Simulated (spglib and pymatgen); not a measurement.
K2RbHoV2O8 in P-3m1

Space group P-3m1 (No. 164); a = 6.016 Å, b = 6.016 Å, c = 7.813 Å, α = 90.00°, β = 90.00°, γ = 120.00°

```
atom  site  symmetry       x       y       z
----  ----  --------  ------  ------  ------
K       2d       3m.  0.6667  0.3333  0.2974
Rb      1a      -3m.  0.0000  0.0000  0.0000
Ho      1b      -3m.  0.0000  0.0000  0.5000
V       2d       3m.  0.3333  0.6667  0.2519
O       2d       3m.  0.3333  0.6667  0.0360
O       6i       .m.  0.1739  0.3478  0.3300
```

### Question
How many optical modes are there at Γ, of which symmetry, and which show in IR and Raman spectra?

### Answer
Point group -3m, 14 atoms in the primitive cell, 42 modes. Γ = 5A1g + A2g + 6Eg + A1u + 7A2u + 8Eu. Acoustic: A2u + Eu. IR active: 6A2u + 7Eu. Raman active: 5A1g + 6Eg. Silent: A2g + A1u. (Labels as in phonopy's character tables, standard setting.)

Coordinates from mp-1211709 of the Materials Project (computed, not measured). Analysis: spglib and pymatgen, 0.01 Å.
